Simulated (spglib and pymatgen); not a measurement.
## Pr(ZnP)3 in P6₃/mmc

Space group P6₃/mmc (No. 194); a = 4.030 Å, b = 4.030 Å, c = 20.095 Å, α = 90.00°, β = 90.00°, γ = 120.00°

```tsv
atom	site	symmetry	x	y	z
Pr	2a	-3m.	0.0000	0.0000	0.0000
Zn	2d	-6m2	0.6667	0.3333	0.2500
Zn	4f	3m.	0.3333	0.6667	0.1308
P	2c	-6m2	0.3333	0.6667	0.2500
P	4f	3m.	0.6667	0.3333	0.0892
```

Question: Decompose the zone-centre vibrations into irreducible representations and say which are IR or Raman active.

Answer: Point group 6/mmm, 14 atoms in the primitive cell, 42 modes. Γ = 2A1g + 4B1g + 2E1g + 4E2g + 5A2u + 3B2u + 5E1u + 3E2u. Acoustic: A2u + E1u. IR active: 4A2u + 4E1u. Raman active: 2A1g + 2E1g + 4E2g. Silent: 4B1g + 3B2u + 3E2u. (Labels as in phonopy's character tables, standard setting.)

The structure is the DFT-relaxed one (GGA, GGA+U or r2SCAN) of Materials Project entry mp-10333. Worked out with spglib and pymatgen to 0.01 Å.
